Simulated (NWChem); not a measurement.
|  | SMILES | formula | geometry optimised at |
|---|---|---|---|
| A | FC1(F)C[C@H]1Cl | C3H3ClF2 | PBE-D3(BJ)/def2-SVP |
| B | [SiH2]1CO[SiH2]O1 | CH6O2Si2 | B3LYP/6-31G* (spherical d) |
| C | [SeH][SiH3] | SiH4Se | PBE0/def2-SVP |
| D | FC1(C=C[SiH2]1)F | C3H4F2Si | B3LYP/6-31G* (spherical d) |

**Question.** Rank by dipole moment, lowest first, as NWChem gives it at B3LYP/def2-SVP. Flexible species stand in one conformer each, which need not be the lowest.

**Answer.** C (0.89 D), B (1.31 D), A (2.01 D), D (2.34 D)
